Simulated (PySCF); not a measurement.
Gas-phase reaction: 2 C₂H₂ (acetylene) + 6 H ⇌ C₄H₁₀ (isobutane)

Energies from PySCF, thermal terms from the rigid-rotor harmonic-oscillator model, ideal gas at 1 bar. Table values come from the NASA 1993 polynomials. † marks an energy on the PBE0/def2-TZVP geometry and frequencies; other levels use their own. Open shells (unrestricted): H (multiplicity 2); the rest are closed-shell singlets. B3LYP is the form with VWN-RPA correlation. The harmonic model lacks anharmonicity and excited electronic states, which grow with temperature; levels with a mode under 35 cm⁻¹ are left out. Internal rotation in C₄H₁₀ (isobutane) is treated as a harmonic vibration of one conformer, which makes the entropy rough.

ΔH° and ΔS° at 298 K: table -1899 kJ, -795 J/K; B3LYP/def2-TZVP† -1882 kJ, -796 J/K; M06-2X/def2-TZVP† -1889 kJ, -796 J/K; PBE0/def2-TZVP -1909 kJ, -796 J/K.

Q: With the heat capacities included, give log10 K at 1000, 1200, 1600, 1800, 2500 K for each.

A: 
```
T (K)  table  B3LYP/def2-TZVP†  M06-2X/def2-TZVP†  PBE0/def2-TZVP
-----  -----  ----------------  -----------------  --------------
1000    55.3              54.3               54.7            55.7
1200    38.4              37.5               37.8            38.7
1600    17.1              16.4               16.7            17.3
1800    10.0               9.4                9.6            10.2
2500    -5.9              -6.3               -6.1            -5.7
```
Ten kJ in ΔG° is worth 0.52 decades in K at 1000 K and 0.21 at 2500 K. Holding ΔH° and ΔS° at their 298 K values would give -1.8 (table), -2.2 (B3LYP/def2-TZVP†), -2.1 (M06-2X/def2-TZVP†) at 2500 K.
